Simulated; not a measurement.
Input file for the program: R-B3LYP-D3(BJ)/def2-TZVP on C2H6Ge (SMILES C=[CH][GeH3]).

Input for the program:
```yaml
crystal:
  periodic: [false, false, false]
  atoms:
    - {symbol: C, position_ang: [1.48875863, 0.34986803, -0.44714074]}
    - {symbol: C, position_ang: [0.57469799, 0.11970449, 0.48166061]}
    - {symbol: Ge, position_ang: [-1.28553127, -0.29467156, 0.10646667]}
    - {symbol: H, position_ang: [1.24207420, 0.31779943, -1.49738850]}
    - {symbol: H, position_ang: [2.51716913, 0.57832022, -0.20951812]}
    - {symbol: H, position_ang: [0.86260462, 0.16009531, 1.52565593]}
    - {symbol: H, position_ang: [-1.65969637, -1.63245926, 0.65997579]}
    - {symbol: H, position_ang: [-2.19713776, 0.70467280, 0.74389320]}
    - {symbol: H, position_ang: [-1.54293918, -0.30332946, -1.36360484]}
basis:
  gaussian:
    orbitals: def2-TZVP
hamiltonian:
  xc: b3lyp
  dispersion: d3bj
relax: {f_tol: 0.003, max_steps: 120}
scf: {lower_state_search: off}
```

It printed:

```
WARN dft: RAYON_NUM_THREADS=1 ignored (pool sized by the plan → 1); use --threads N
Functional definition: B3LYP
these checks for a lower state are left out or cut short: stability, starts, cluster_reference, orbital_swaps, neighbouring_geometries, increment
integrals: 0.06 GiB planned
1013 factors; their error is unknown
mean field: 0.58 GiB planned
mean field evaluation 1: about -58684.2618 eV, gradient 5.6e1 eV
mean field evaluation 2: about -58678.4006 eV, gradient 7.2e1 eV
mean field evaluation 4: about -58691.1008 eV, gradient 2.6e0 eV
mean field evaluation 8: about -58691.1198 eV, gradient 6.4e-2 eV
mean field evaluation 16: about -58691.3241 eV, gradient 2.8e-5 eV
mean field -58691.32406953 eV, -2156.8663771469 hartree, gradient 6.5e-6 eV, S^2 0.000000; 0 other end points of the search recorded, 0 dependent functions left out
the calculation of the forces begins
reference -58691.32432437 eV, -2156.8663865122 hartree; 25, 25 occupied and 121, 121 virtual orbitals, 1013 factors
relax step   1: F+E_penalty+E_count = -58691.60354011 eV  Δ(F+E_penalty+E_count) = +0.000e0 eV  max|allowed force component| = 8.745e-1 eV/Å  Δτ_max = 0.0000 Å  (15 SCF iters, accepted)
these checks for a lower state are left out or cut short: stability, starts, cluster_reference, orbital_swaps, neighbouring_geometries, increment
integrals: 0.06 GiB planned
1013 factors; their error is unknown
mean field: 0.58 GiB planned
mean field -58691.38609881 eV, -2156.8686566809 hartree, gradient 2.2e-6 eV, S^2 0.000000; 0 other end points of the search recorded, 0 dependent functions left out
the calculation of the forces begins
reference -58691.38635559 eV, -2156.8686661176 hartree; 25, 25 occupied and 121, 121 virtual orbitals, 1013 factors
relax step   2: F+E_penalty+E_count = -58691.66512311 eV  Δ(F+E_penalty+E_count) = -6.158e-2 eV  max|allowed force component| = 1.534e-1 eV/Å  Δτ_max = 0.0560 Å  (20 SCF iters, accepted)
these checks for a lower state are left out or cut short: stability, starts, cluster_reference, orbital_swaps, neighbouring_geometries, increment
integrals: 0.06 GiB planned
1013 factors; their error is unknown
mean field: 0.58 GiB planned
mean field evaluation 32: about -58691.3894 eV, gradient 2.1e-6 eV
mean field -58691.38938500 eV, -2156.8687774461 hartree, gradient 2.1e-6 eV, S^2 0.000000; 0 other end points of the search recorded, 0 dependent functions left out
the calculation of the forces begins
reference -58691.38964208 eV, -2156.8687868935 hartree; 25, 25 occupied and 121, 121 virtual orbitals, 1013 factors
relax step   3: F+E_penalty+E_count = -58691.66788141 eV  Δ(F+E_penalty+E_count) = -2.758e-3 eV  max|allowed force component| = 5.014e-2 eV/Å  Δτ_max = 0.0155 Å  (21 SCF iters, accepted)
these checks for a lower state are left out or cut short: stability, starts, cluster_reference, orbital_swaps, neighbouring_geometries, increment
integrals: 0.06 GiB planned
1013 factors; their error is unknown
mean field: 0.58 GiB planned
mean field -58691.38939241 eV, -2156.8687777186 hartree, gradient 2.1e-6 eV, S^2 0.000000; 0 other end points of the search recorded, 0 dependent functions left out
the calculation of the forces begins
reference -58691.38964943 eV, -2156.8687871636 hartree; 25, 25 occupied and 121, 121 virtual orbitals, 1013 factors
relax step   4: F+E_penalty+E_count = -58691.66793657 eV  Δ(F+E_penalty+E_count) = -5.516e-5 eV  max|allowed force component| = 4.918e-2 eV/Å  Δτ_max = 0.0031 Å  (21 SCF iters, accepted)
these checks for a lower state are left out or cut short: stability, starts, cluster_reference, orbital_swaps, neighbouring_geometries, increment
integrals: 0.06 GiB planned
1013 factors; their error is unknown
mean field: 0.58 GiB planned
mean field -58691.38834144 eV, -2156.8687390962 hartree, gradient 2.0e-6 eV, S^2 0.000000; 0 other end points of the search recorded, 0 dependent functions left out
the calculation of the forces begins
reference -58691.38859852 eV, -2156.8687485434 hartree; 25, 25 occupied and 121, 121 virtual orbitals, 1013 factors
relax step   5: F+E_penalty+E_count = -58691.66688836 eV  Δ(F+E_penalty+E_count) = +1.048e-3 eV  max|allowed force component| = 1.404e-1 eV/Å  Δτ_max = 0.0168 Å  (20 SCF iters, rejected (line search))
these checks for a lower state are left out or cut short: stability, starts, cluster_reference, orbital_swaps, neighbouring_geometries, increment
integrals: 0.06 GiB planned
1013 factors; their error is unknown
mean field: 0.58 GiB planned
mean field -58691.38950566 eV, -2156.8687818805 hartree, gradient 2.1e-6 eV, S^2 0.000000; 0 other end points of the search recorded, 0 dependent functions left out
the calculation of the forces begins
reference -58691.38976262 eV, -2156.8687913233 hartree; 25, 25 occupied and 121, 121 virtual orbitals, 1013 factors
relax step   6: F+E_penalty+E_count = -58691.66819265 eV  Δ(F+E_penalty+E_count) = -2.561e-4 eV  max|allowed force component| = 9.299e-3 eV/Å  Δτ_max = 0.0084 Å  (21 SCF iters, accepted)
these checks for a lower state are left out or cut short: stability, starts, cluster_reference, orbital_swaps, neighbouring_geometries, increment
integrals: 0.06 GiB planned
1013 factors; their error is unknown
mean field: 0.58 GiB planned
mean field -58691.38949385 eV, -2156.8687814462 hartree, gradient 2.1e-6 eV, S^2 0.000000; 0 other end points of the search recorded, 0 dependent functions left out
the calculation of the forces begins
reference -58691.38975078 eV, -2156.8687908884 hartree; 25, 25 occupied and 121, 121 virtual orbitals, 1013 factors
relax step   7: F+E_penalty+E_count = -58691.66820958 eV  Δ(F+E_penalty+E_count) = -1.692e-5 eV  max|allowed force component| = 2.105e-3 eV/Å  Δτ_max = 0.0036 Å  (21 SCF iters, accepted)
Total energy: -58691.66846651 eV, -2156.8790335025 hartree
Atom 0 at     1.477713     0.349208    -0.452242 Å, force    -0.000374    -0.000119    -0.000069 eV/Å
Atom 1 at     0.573785     0.116918     0.493276 Å, force    -0.000616    -0.000179    -0.002105 eV/Å
Atom 2 at    -1.291913    -0.297383     0.113995 Å, force     0.000162     0.000072    -0.000245 eV/Å
Atom 3 at     1.227627     0.321835    -1.507569 Å, force    -0.000267     0.000264     0.000461 eV/Å
Atom 4 at     2.511689     0.577894    -0.214554 Å, force     0.000192     0.000065    -0.000037 eV/Å
Atom 5 at     0.881389     0.157758     1.534487 Å, force     0.000716    -0.000085     0.001704 eV/Å
Atom 6 at    -1.664441    -1.679542     0.683177 Å, force    -0.000191     0.000090     0.000239 eV/Å
Atom 7 at    -2.219342     0.749000     0.760539 Å, force    -0.000052     0.000022    -0.000083 eV/Å
Atom 8 at    -1.496508    -0.295687    -1.411108 Å, force     0.000431    -0.000132     0.000134 eV/Å
Dipole moment:     0.118630     0.026507     0.016932 e Å
Checks for a lower state left out: stability, starts, cluster_reference, orbital_swaps, neighbouring_geometries, increment
```

Self-consistency was reached.

Cost: around 40 core-seconds (rough).
